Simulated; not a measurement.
We look at the energy of the reaction as written. Reaction: 2 cell B → cell A + Si (diamond). A negative value means that the right-hand side lies lower.

Cell A: a cell of composition Si47, 2.26 g/cm³, strained in plane, with a, b and their angle held at those of Si (diamond, Fd-3m); spin state with PBE: run without spin, k-point mesh 3×3×1.
```
Si
1.0
    7.73552     0.00034     0.05783
    0.00000     6.69923    -0.03919
    0.13965    -0.11028    18.70172
Si
47
Direct
  0.24369   0.50552   0.48189
  0.01135   0.32699   0.02061
  0.00407   0.33068   0.14635
  0.24780   0.50150   0.35431
  0.99910   0.66882   0.31312
  0.99232   0.00647   0.48263
  0.25708   0.82447   0.01909
  0.25587   0.16488   0.18508
  0.25428   0.82906   0.14506
  0.25024   0.16816   0.31190
  0.00299   0.66520   0.18715
  0.99837   0.00324   0.35457
  0.26167   0.49058   0.97667
  0.99277   0.67204   0.52338
  0.98913   0.67690   0.64993
  0.24852   0.48125   0.85066
  0.00888   0.99452   0.97858
  0.23357   0.17929   0.52891
  0.23847   0.84761   0.68909
  0.21956   0.18844   0.65785
  0.24808   0.82560   0.81377
  0.96603   0.36498   0.70941
  0.00539   0.01011   0.85283
  0.74383   0.50704   0.48098
  0.51749   0.32821   0.01485
  0.50807   0.33166   0.14253
  0.74783   0.50146   0.35357
  0.49902   0.66950   0.31326
  0.48878   0.01114   0.48551
  0.75912   0.81816   0.01490
  0.75267   0.16058   0.18548
  0.75494   0.82519   0.14252
  0.74782   0.16550   0.31251
  0.50377   0.66414   0.18656
  0.49622   0.00388   0.35676
  0.77296   0.48470   0.96642
  0.49269   0.67534   0.52284
  0.49009   0.67986   0.64833
  0.79184   0.46583   0.83318
  0.50903   0.32579   0.81187
  0.50819   0.98976   0.97801
  0.74289   0.17745   0.52414
  0.74054   0.85100   0.68741
  0.73755   0.18623   0.65052
  0.76364   0.82700   0.81195
  0.48110   0.34508   0.68815
  0.50532   0.98612   0.85185
```

Cell B: a cell of composition Si24, 2.28 g/cm³, strained in plane, with a, b and their angle held at those of Si (diamond, Fd-3m); spin state with PBE: run without spin, k-point mesh 8×5×2.
```xyz
24
Lattice="3.8679 0.0000 0.0000 0.0000 6.6993 0.0000 0.0000 0.0000 18.9777" Properties=species:S:1:pos:R:3 pbc="T T T"
Si     1.9339     3.3499     9.1008
Si     0.0000     2.2329     0.4035
Si     0.0000     2.2331     2.7696
Si     1.9339     3.3499     6.7148
Si     0.0000     4.4664     5.9233
Si     0.0000     0.0003     9.1008
Si     1.9339     5.5826     0.4035
Si     1.9339     1.1166     3.5572
Si     1.9339     5.5828     2.7696
Si     1.9339     1.1168     5.9233
Si     0.0000     4.4663     3.5572
Si     0.0000     0.0003     6.7148
Si     1.9339     3.3494    18.5896
Si     3.8679     4.4664     9.8923
Si     0.0000     4.4663    12.2585
Si     1.9339     3.3494    16.2037
Si     0.0000     2.2329    15.4122
Si     3.8679    -0.0003    18.5896
Si     1.9339     1.1168     9.8923
Si     1.9339     5.5828    13.0460
Si     1.9339     1.1166    12.2585
Si     1.9339     5.5826    15.4122
Si     0.0000     2.2331    13.0460
Si     0.0000    -0.0003    16.2037
```

Reference: Si (diamond, Fd-3m), 4 atoms in the cell, the relaxed perfect crystal repeated, atoms not moved again, k-point mesh 8×5×9 on the run's own vectors.

All numbers come from an electronic-structure code, plane waves with PAW, the program's default PAW set, cutoff 420 eV, 500 eV for r2SCAN. The structures are at rest with PBE, within the held lattices; other levels are single points on them. HSE06 runs on coarser k-point meshes, mended by the PBE difference between the two meshes. Some cells are metallic or hold partly filled levels, where a hybrid on a coarse mesh is less sure. Neutral cells; Fermi-Dirac smearing of at most 0.05 eV in the solids, energies taken to zero width. The lattices are those relaxed with PBE or held as stated, so at other levels the solids can be strained, which adds to the spread. Larger cells are relaxed from a start prepared with the learned potential CHGNet, on a coarser mesh till forces fall under 0.03 eV/Å, which some starts already meet. A dispersion term (D3(BJ), or D4 for r2SCAN) was computed beside these levels and is taken off wherever the name lacks it. The PAW files were made for PBE and serve at the other functionals too. Space groups of crystals are read within 0.01 Å. Static lattices, no vibrational contributions. Cells are local rest points, mostly with their start's symmetry. Values are for these cell sizes. The cells' k-point meshes differ in density, so the last digit is unsettled. Cell B has symmetry P6₃/mmc within 0.02 Å and got no random move, so less symmetric positions, which may lie lower, weren't tried.

Task: Predict the value from r2SCAN.

Result: 3.89 eV, for 2 cell B → cell A + Si (diamond).

Task: List the value at the remaining levels and say how far they part.

Result: 
```csv
Method,value (eV),less r2SCAN
PBE,3.44,-0.45
HSE06,4.16,0.27
```

The levels shown span 0.72 eV, from PBE (3.44) to HSE06 (4.16).
